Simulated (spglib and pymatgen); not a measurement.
Here is the system:

```yaml
crystal:
  lattice:
    - [5.95209, 0.00000, 0.00000]
    - [0.00000, 5.63205, 0.00000]
    - [-1.80160, 0.00000, 7.90844]
  atoms:
    - { symbol: Tm, position: [0.34680, 0.80190, 0.31470] }
    - { symbol: Tm, position: [0.65320, 0.30190, 0.68530] }
    - { symbol: Zr, position: [0.18720, 0.79260, 0.77420] }
    - { symbol: Zr, position: [0.81280, 0.29260, 0.22580] }
    - { symbol: F, position: [0.53800, 0.60320, 0.52190] }
    - { symbol: F, position: [0.46200, 0.10320, 0.47810] }
    - { symbol: F, position: [0.07720, 0.06680, 0.23180] }
    - { symbol: F, position: [0.92280, 0.56680, 0.76820] }
    - { symbol: F, position: [0.05450, 0.55030, 0.24180] }
    - { symbol: F, position: [0.94550, 0.05030, 0.75820] }
    - { symbol: F, position: [0.54150, 0.51110, 0.21140] }
    - { symbol: F, position: [0.45850, 0.01110, 0.78860] }
    - { symbol: F, position: [0.24520, 0.80310, 0.02710] }
    - { symbol: F, position: [0.75480, 0.30310, 0.97290] }
    - { symbol: F, position: [0.13380, 0.79970, 0.52030] }
    - { symbol: F, position: [0.86620, 0.29970, 0.47970] }
    - { symbol: F, position: [0.61920, 0.99490, 0.21810] }
    - { symbol: F, position: [0.38080, 0.49490, 0.78190] }
```

Task: Find the space group, the conventional cell and the occupied Wyckoff positions.

Result: Monoclinic, point group 2, Pearson symbol mP18; the primitive cell holds 18 atoms. Sites, in one of the equivalent choices of origin:

Space group P2₁ (No. 4); a = 5.952 Å, b = 5.632 Å, c = 8.111 Å, α = γ = 90.00°, β = 102.83°

```tsv
atom	site	symmetry	x	y	z
Tm	2a	1	0.3468	0.8019	0.3147
Zr	2a	1	0.8128	0.2926	0.2258
F	2a	1	0.4620	0.1032	0.4781
F	2a	1	0.0772	0.0668	0.2318
F	2a	1	0.0545	0.5503	0.2418
F	2a	1	0.4585	0.0111	0.7886
F	2a	1	0.2452	0.8031	0.0271
F	2a	1	0.1338	0.7997	0.5203
F	2a	1	0.3808	0.4949	0.7819
```

The structure is the DFT-relaxed one (GGA, GGA+U or r2SCAN) of Materials Project entry mp-1207980. Analysis: spglib and pymatgen, 0.01 Å.
